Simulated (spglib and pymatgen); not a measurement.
Pr(BO$_{2}$)$_{3}$: one structure

Here is the system:

```
CELL_PARAMETERS angstrom
      4.92216    -4.07014     0.00000
      4.92216     4.07014     0.00000
     -3.81439     0.00000     5.13634
ATOMIC_POSITIONS crystal
  Pr 0.69865 0.30135 0.75000
  Pr 0.30135 0.69865 0.25000
  B  0.72167 0.27833 0.25000
  B  0.27833 0.72167 0.75000
  B  0.15820 0.29360 0.58382
  B  0.84180 0.70640 0.41618
  B  0.70640 0.84180 0.91618
  B  0.29360 0.15820 0.08382
  O  0.28813 0.11461 0.50133
  O  0.71187 0.88539 0.49867
  O  0.88539 0.71187 0.99867
  O  0.11461 0.28813 0.00133
  O  0.28117 0.50745 0.78717
  O  0.71883 0.49255 0.21283
  O  0.49255 0.71883 0.71283
  O  0.50745 0.28117 0.28717
  O  0.28967 0.91517 0.99193
  O  0.71033 0.08483 0.00807
  O  0.08483 0.71033 0.50807
  O  0.91517 0.28967 0.49193
```

**Question.** What is the symmetry of this crystal? Give space group, standard cell and sites.

**Answer.** Monoclinic, point group 2/m, Pearson symbol mS40; the primitive cell holds 20 atoms. Sites, in one of the equivalent choices of origin:

Space group C2/c (No. 15); a = 9.844 Å, b = 8.140 Å, c = 6.398 Å, α = γ = 90.00°, β = 126.60°

```json
[
 {"atom": "Pr", "site": "4e", "symmetry": "2", "x": "0.0000", "y": "0.3014", "z": "0.2500"},
 {"atom": "B", "site": "4e", "symmetry": "2", "x": "0.0000", "y": "0.7217", "z": "0.2500"},
 {"atom": "B", "site": "8f", "symmetry": "1", "x": "0.2259", "y": "0.0677", "z": "0.0838"},
 {"atom": "O", "site": "8f", "symmetry": "1", "x": "0.2014", "y": "0.0868", "z": "0.5013"},
 {"atom": "O", "site": "8f", "symmetry": "1", "x": "0.3943", "y": "0.1131", "z": "0.2872"},
 {"atom": "O", "site": "8f", "symmetry": "1", "x": "0.3976", "y": "0.3128", "z": "0.0081"}
]
```

The structure is the DFT-relaxed one (GGA, GGA+U or r2SCAN) of Materials Project entry mp-11183. (spglib and pymatgen; tolerance 0.01 Å.)
